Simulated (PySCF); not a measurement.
Gas-phase reaction: Si2H6 → 2 Si + 3 H2

Method: PySCF energies plus ideal-gas RRHO corrections (1 bar). † marks an energy on the PBE0/def2-TZVP geometry and frequencies. Open shells (unrestricted): Si (multiplicity 3); the rest are closed-shell singlets. Spin-orbit splitting is ignored; it lowers the true energy and changes the entropy of Si.

```csv
level,"ΔH°(298 K), kJ"
BLYP/def2-TZVP†,[?]
HF/def2-TZVP†,671
M06-2X/def2-TZVP†,[?]
PBE0/def2-QZVP†,853
LDA/def2-TZVP†,[?]
ωB97X-V/def2-TZVP†,886
```

Complete the blanks.


- BLYP/def2-TZVP†, ΔH°(298 K), kJ: 780
- M06-2X/def2-TZVP†, ΔH°(298 K), kJ: 834
- LDA/def2-TZVP†, ΔH°(298 K), kJ: 981
